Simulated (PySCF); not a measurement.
Si(AsH2)(F)2(Me) (CH₅AsF₂Si), SMILES C[Si](F)(F)[AsH2]. Geometry optimised at B3LYP-D3(BJ)/def2-SVP. This is a generated structure with no PubChem entry under its InChIKey; it may be hypothetical.

Problem. Give the equilibrium geometry at B3LYP-D3(BJ)/def2-SVP (PySCF confirms it by a frequency run) as bond lengths and angles, and its point group. (An estimate is asked for; the answer gives what the named calculation found.)

Solution. point group Cs.
Atoms: C1 Si2 F3 F4 As5 H6 H7 H8 H9 H10. Bond lengths (Å): C1–Si2 1.857, C1–H6 1.101, C1–H7 1.102, C1–H8 1.101, Si2–F3 1.626, Si2–F4 1.626, Si2–As5 2.366, As5–H9 1.532, As5–H10 1.532. Angles (°): Si2–C1–H6 110.7, Si2–C1–H7 110.1, Si2–C1–H8 110.7, H6–C1–H7 108.5, H6–C1–H8 108.3, H7–C1–H8 108.5, C1–Si2–F3 108.7, C1–Si2–F4 108.7, C1–Si2–As5 118.1, F3–Si2–F4 106.1, F3–Si2–As5 107.3, F4–Si2–As5 107.3, Si2–As5–H9 90.7, Si2–As5–H10 90.7, H9–As5–H10 92.0.
